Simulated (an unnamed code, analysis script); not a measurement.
**NiO: a spin model from a few spirals**

Solve by hand for the leading couplings of NiO from a few spiral energies, and test them on the rest.

Main program and level: unnamed code; PBE, PAW (library files).

Experimental background.

“Observation and resonant x-ray optical interpretation of multi-atom resonant photoemission effects in O 1s emission from NiO” (2006, arxiv:cond-mat/0609101) quotes from earlier work for NiO, rock salt (literature value for NiO): ordering temperature (Neel temperature) 524 K [Literature value cited from another work, not measured on this sample.].

### Step 1. The starting structure

Symmetry: Fm-3m, No. 225, cubic system. The conventional cell has a = 4.172 Å, b = 4.172 Å, c = 4.172 Å, α = 90.00°, β = 90.00°, γ = 90.00°. Ni has 6 O at 2.09 Å nearest. Nearest to O lie 6 Ni at 2.09 Å. Farther neighbours and most contacts between anions are not listed.

### Step 2. One of the runs

input.yaml reads:

```yaml
crystal:
  lattice:
    - [0.0, 2.0859016414, 2.0859016414]
    - [2.0859016414, 0.0, 2.0859016414]
    - [2.0859016414, 2.0859016414, 0.0]
  atoms:
    - { symbol: Ni, position: [0.0, 0.0, 0.0], spin: 1.39, spin_axis: [1.0, 0.0, 0.0] }
    - { symbol: O, position: [0.5, 0.5, 0.5] }
kpoints:
  mp_grid: { grid: [16, 16, 16] }
hamiltonian:
  xc: pbe
scf:
  occupations: { method: fermi_dirac, width: 0.05 }
  max_iter: 120
  convergence: { dr2_threshold: 1.0e-08 }
basis:
  ecutwfc: 420.0
magnetization:
  noncollinear: true
  spin_spiral: { q: [0.625, 0.25, 0.625] }
checkpoint:
  read: start
```

The run is started by

```
$ dft run input.yaml --threads 1 --pin off --max-ram 2560MiB --backend cpu --events-out ev --progress --plain --runs-dir out
```

Numbers of over 12 decimals in the logs are rounded to 6 here.

The program printed:

```text
Warning: checkpoint.read: spin treatment differs: saved collinear, current noncollinear; the saved charge density seeds this run and the saved magnetisation is carried along the axis that this deck's starting moments share; the saved density holds an absolute magnetisation of 1.7e0 μB; saved orbitals and DFT+U occupations are not carried; the saved PAW projector densities are carried along that axis
[...]
E_nonlocal   = 692.481868
  E_hartree    = 1644.302441
  E_xc         = -156.116430
  E_vxc        = -200.270464  (∫ρ·V_xc dr)
  E_paw        = -1791.895648  (= ΣΔE_a)
  E_vpaw       = -567.109059  (= ΣTr[D̂ρ^β])
  E_aug_tail   = 0.003135  (compensation charges beyond the density's cutoff)
  E_ewald      = -3254.798910
  E_smearing   = -0.005286  (= −TS)
  E_closure    = 0.000000  (closes the sum)
  Σ components = -6405.736650   (vs F -6405.736650, Δ=0.00e0)
[key lines of the parts left out:]
SCF converged after 10 iterations
Magnetization: |M| = 1.3908 μB,  M = (+1.3908, +0.0000, +0.0000) μB
Free energy (F): -6405.736650 eV
Fermi energy:    14.594916 eV
```

Elapsed: 4.8 min, on 1 thread of Arm Neoverse V1, shared host; peak memory 1.4 GiB.

### Step 3. The energies

All runs are this input with another q; energies count from q = 0, for the one Ni atom of the cell, with the moments at 90° to the axis. The moment in the atom's sphere stays within 6 % of 1.39 μB.

| q (reciprocal lattice) | E(q) − E(0) (meV) |
| --- | --- |
| (0.125, 0, 0.125) | -43.92 |
| (0.25, 0, 0.25) | ? |
| (0.375, 0, 0.375) | -22.74 |
| (0.5, 0, 0.5) | 36.58 |
| (0.625, 0.25, 0.625) | -65.07 |
| (0.5, 0.25, 0.75) | -68.52 |
| (0.25, 0.25, 0.5) | -176.84 |
| (0.25, 0.25, 0.375) | -167.66 |
| (0.125, 0.125, 0.25) | -88.86 |

Wanted: the energy at q = (0.25, 0, 0.25).

### Step 4. The model

With E = −Σ J_ij e_i·e_j over ordered pairs of unit vectors, a spiral of cone angle θ has e_i·e_j = cos²θ + sin²θ cos(2π q·n) for atoms a lattice vector n apart. So E(q) − E(0) = sin²θ Σ_shells J_s c_s(q), with c_s(q) = Σ_n [1 − cos(2π q·n)] over the vectors of shell s; here sin²θ = 1.

The nearest 2 shells of Ni: 12 atoms at 2.95 Å and 6 atoms at 4.17 Å.

| q | c_1 | c_2 |
| --- | --- | --- |
| (0.125, 0, 0.125) | 2.343 | 2 |
| (0.25, 0, 0.25) | 8 | 4 |
| (0.375, 0, 0.375) | 13.657 | 2 |
| (0.5, 0, 0.5) | 16 | 0 |
| (0.625, 0.25, 0.625) | 15.657 | 4 |
| (0.5, 0.25, 0.75) | 16 | 4 |
| (0.25, 0.25, 0.5) | 12 | 8 |
| (0.25, 0.25, 0.375) | 8.586 | 7.414 |
| (0.125, 0.125, 0.25) | 4.343 | 4 |

### Step 5. Solving for the couplings

2 wavevectors fix 2 couplings:

- 16 J_1 + 0 J_2 = 36.58 meV, at q = (0.5, 0, 0.5)
- 12 J_1 + 8 J_2 = -176.84 meV, at q = (0.25, 0.25, 0.5)

The solution is J_1 = 2.29 meV and J_2 = -25.5 meV. The other points test it:

| q | from the model (meV) | computed (meV) |
| --- | --- | --- |
| (0.125, 0, 0.125) | -45.71 | -43.92 |
| (0.375, 0, 0.375) | -19.85 | -22.74 |
| (0.625, 0.25, 0.625) | -66.34 | -65.07 |
| (0.5, 0.25, 0.75) | -65.56 | -68.52 |
| (0.25, 0.25, 0.375) | -169.69 | -167.66 |
| (0.125, 0.125, 0.25) | -92.21 | -88.86 |

At the withheld point, 8 × (2.29) + 4 × (-25.5) = -83.8 meV.

### Step 6. An ordering temperature

In mean field, classical unit spins order at k_BT = (2/3) J(q*), where J(q) = J(0) − Σ J_s c_s(q) and q* makes it largest. Here J(0) = 12 × (2.29) + 6 × (-25.5) = -126 meV. On a grid of twelfths the sum Σ J_s c_s is lowest, -279 meV, at q* = (0, 0, 0.5) (or a point equivalent to it), so J(q*) = 153.2 meV. T = 2 × 153.2 / (3 × 0.08617) = 1185 K.

### Step 7. What came out

| Quantity | Value |
| --- | --- |
| predicted at the withheld point | -83.8 meV |
| computed there | -88.8 meV |
| J_1 | 2.29 meV |
| J_2 | -25.5 meV |
| mean-field temperature by hand | 1185 K |

What this shows: The model predicts -83.8 meV at the withheld point, and the run gave -88.8 meV, a miss of 2.3 % of the energy range. The points that fix the couplings were chosen among well-conditioned sets, weighing the miss at the visible test points against simple coefficients; there 2 shells miss by up to 3.3 meV, 1.6 % of the range. No spiral was computed at q*, so the order and the temperature extrapolate the model. A least-squares fit of 5 shells to the points with a result, r.m.s. miss 1.4 meV, gives J_1 = 2.06 and J_2 = -24.9 meV and 1125 K. Mean field leaves out fluctuations and runs high. No spin–orbit coupling is included. Without a U, semilocal functionals delocalise the d or f electrons of such compounds, which shrinks moments, overestimates superexchange, narrows or closes the gap and can change the order. Energies are free energies at a smearing of 0.05 eV, and with partly filled levels differences shift, at times strongly, as the smearing goes to zero.

Calculation against experiment:

| quantity | measured | mean field, by hand |
| --- | --- | --- |
| ordering temperature (K) | 524 | 1185 (+126.2 %) |

Measured values from arxiv:cond-mat/0609101 (2006).

Verdict: The ordering temperature is off by +126.2 %: a clear miss. Mean-field temperatures run high for given couplings and spin length. No cell relaxation is part of this session.

[Logs and program files are shortened in this print: banners, set-up blocks, solver, clock and traceback lines can be left out without a mark of their own.]

[Logs are printed without paths, hosts, clocks, repeated set-up lines and the standing remarks that a program may print on its own settings, such as how far it seeks lower states.]

[Hosts, paths, dates, database ids (printed as entryN), source tags and the programs' standing remarks are cut or masked in the printed files.]
